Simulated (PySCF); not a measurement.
Gas-phase reaction: 2 Cu + Br2 = 2 CuBr

Energies from PySCF, thermal terms from the rigid-rotor harmonic-oscillator model, ideal gas at 1 bar. † marks an energy on the PBE0/def2-TZVP geometry and frequencies; other levels use their own. MP2 freezes the core. 6-31G* has spherical d functions here. Open shells (unrestricted): Cu (multiplicity 2); the rest are closed-shell singlets. B3LYP is the form with VWN-RPA correlation. Br, Cu: all electrons, no relativistic terms. MP2 isn't extrapolated to the basis-set limit.

```csv
level,"ΔH°(298 K), kJ"
B3LYP/6-31G*,-498
MP2/def2-SVP†,…
PBE/def2-SVP,-483
PBE/def2-TZVP†,…
PBE0/def2-QZVP†,-435
LDA/def2-TZVP†,…
```

Question: What belongs in the gaps?

Answer: 
- MP2/def2-SVP†, ΔH°(298 K), kJ: -505
- PBE/def2-TZVP†, ΔH°(298 K), kJ: -412
- LDA/def2-TZVP†, ΔH°(298 K), kJ: -461
